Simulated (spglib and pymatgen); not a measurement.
**LiLa₂SbO₆ in P2₁/c**

Space group P2₁/c (No. 14); a = 5.659 Å, b = 5.837 Å, c = 9.814 Å, α = γ = 90.00°, β = 124.81°

```json
[
 {"atom": "Li", "site": "2c", "symmetry": "-1", "x": "0.0000", "y": "0.0000", "z": "0.5000"},
 {"atom": "La", "site": "4e", "symmetry": "1", "x": "0.2354", "y": "0.0522", "z": "0.2488"},
 {"atom": "Sb", "site": "2b", "symmetry": "-1", "x": "0.5000", "y": "0.5000", "z": "0.5000"},
 {"atom": "O", "site": "4e", "symmetry": "1", "x": "0.3584", "y": "0.4664", "z": "0.2605"},
 {"atom": "O", "site": "4e", "symmetry": "1", "x": "0.7433", "y": "0.2840", "z": "0.0547"},
 {"atom": "O", "site": "4e", "symmetry": "1", "x": "0.1653", "y": "0.3081", "z": "0.4516"}
]
```

Question: Expand the sites to the full conventional cell.

Answer: 20 atoms, in fractional coordinates:

```
atom       x       y       z
----  ------  ------  ------
Li    0.0000  0.0000  0.5000
Li    0.0000  0.5000  0.0000
La    0.2354  0.0522  0.2488
La    0.2354  0.4478  0.7488
La    0.7646  0.5522  0.2512
La    0.7646  0.9478  0.7512
Sb    0.5000  0.0000  0.0000
Sb    0.5000  0.5000  0.5000
O     0.3584  0.0336  0.7605
O     0.3584  0.4664  0.2605
O     0.6416  0.5336  0.7395
O     0.6416  0.9664  0.2395
O     0.2567  0.7160  0.9453
O     0.2567  0.7840  0.4453
O     0.7433  0.2160  0.5547
O     0.7433  0.2840  0.0547
O     0.1653  0.1919  0.9516
O     0.1653  0.3081  0.4516
O     0.8347  0.6919  0.5484
O     0.8347  0.8081  0.0484
```

Coordinates from mp-6674 of the Materials Project (computed, not measured). (spglib and pymatgen; tolerance 0.01 Å.)
